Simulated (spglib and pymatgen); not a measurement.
NaGdO2: tetragonal, a = 4.6533 Å, b = 4.6533 Å, c = 10.4596 Å, α = 90.00°, β = 90.00°, γ = 90.00°.

**Question.** Give the spacings of the planes (0 2 -1) and (-1 2 0) and the angle between them.

**Answer.** d(0 2 -1) = 2.271 Å, d(-1 2 0) = 2.081 Å, angle between normals 29.2°; both lie in the zone [212].

**Question.** Compute d for (3 -1 -2) and (-2 3 3) and their interplanar angle.

**Answer.** d(3 -1 -2) = 1.416 Å, d(-2 3 3) = 1.210 Å, angle between normals 143.8°; both lie in the zone [3 -5 7].

**Question.** Compute d for (310) and (130) and their interplanar angle.

**Answer.** d(310) = 1.472 Å, d(130) = 1.472 Å, angle between normals 53.1°; both lie in the zone [001].

The structure is the DFT-relaxed one (GGA, GGA+U or r2SCAN) of Materials Project entry mp-5088. By spglib and pymatgen, symprec 0.01 Å.
